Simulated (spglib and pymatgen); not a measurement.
```
KPH2O4
1.0
    6.20086     0.00000     0.00000
    0.00000     4.55954     0.00000
   -0.51358     0.00000    14.47675
K H P O
4 8 4 16
Cartesian
  1.25696   2.22633   5.29487
  4.43032   2.33321   9.18188
  4.68711   4.50610   1.94350
  1.00017   0.05344  12.53325
  0.00000   2.27977   0.00000
 -0.25679   0.00000   7.23838
  1.52227   4.53209   2.66314
  4.16500   0.02745  11.81361
  4.42180   2.25232   4.57523
  1.26548   2.30722   9.90152
  3.10043   2.27977   0.00000
  2.84364   0.00000   7.23838
  1.55386   2.10970   1.80424
  4.13342   2.44984  12.67252
  4.39021   4.38947   5.43414
  1.29707   0.17007   9.04261
  1.72840   1.36230   9.99345
  3.95888   3.19724   4.48331
  3.70209   3.64207  11.72168
  1.98519   0.91747   2.75507
  0.30958   0.76263   7.99044
  5.37770   3.79691   6.48631
  5.12091   3.04240  13.72469
  0.56637   1.51714   0.75207
  0.66263   3.62369   9.88921
  5.02464   0.93585   4.58754
  4.76785   1.34392  11.82591
  0.91943   3.21562   2.65084
  2.59439   4.20453   8.35975
  3.09289   0.35501   6.11701
  2.83609   1.92476  13.35538
  2.85118   2.63478   1.12137
```

Task: Find the space group, the conventional cell and the occupied Wyckoff positions.

Result: Monoclinic, point group 2/m, Pearson symbol mP32; the primitive cell holds 32 atoms. Sites, in one of the equivalent choices of origin:

Space group P2₁/c (No. 14); a = 6.2009 Å, b = 4.5595 Å, c = 14.4859 Å, α = 90.00°, β = 92.03°, γ = 90.00°

```tsv
atom	site	symmetry	x	y	z
K	4e	1	0.2330	0.4883	0.3658
H	2c	-1	0.0000	0.0000	0.5000
H	4e	1	0.2607	0.9940	0.1840
H	2d	-1	0.5000	0.0000	0.5000
P	4e	1	0.2609	0.4627	0.1246
O	4e	1	0.3359	0.2012	0.1903
O	4e	1	0.0956	0.3327	0.0519
O	4e	1	0.1634	0.7053	0.1831
O	4e	1	0.5338	0.0779	0.4225
```

The structure is the DFT-relaxed one (GGA, GGA+U or r2SCAN) of Materials Project entry mp-24262. (spglib and pymatgen; tolerance 0.01 Å.)
